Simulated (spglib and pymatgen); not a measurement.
TlNiO$_{3}$: monoclinic, a = 5.3276 Å, b = 5.4575 Å, c = 9.3538 Å, α = 90.00°, β = 124.68°, γ = 90.00°.

Task: Compute d for (3 -2 -1) and (1 -1 0) and their interplanar angle.

Result: d(3 -2 -1) = 1.388 Å, d(1 -1 0) = 3.416 Å, angle between normals 11.5°; both lie in the zone [-1 -1 -1].

Task: Give the spacings of the planes (-1 2 3) and (-1 -1 3) and the angle between them.

Result: d(-1 2 3) = 2.053 Å, d(-1 -1 3) = 2.707 Å, angle between normals 78.5°; both lie in the zone [301].

Task: Give the spacings of the planes (233) and (3 -2 2) and the angle between them.

Result: d(233) = 1.075 Å, d(3 -2 2) = 1.070 Å, angle between normals 60.2°; both lie in the zone [12 5 -13].

Structure: Materials Project mp-1178989, relaxed with DFT. By spglib and pymatgen, symprec 0.01 Å.
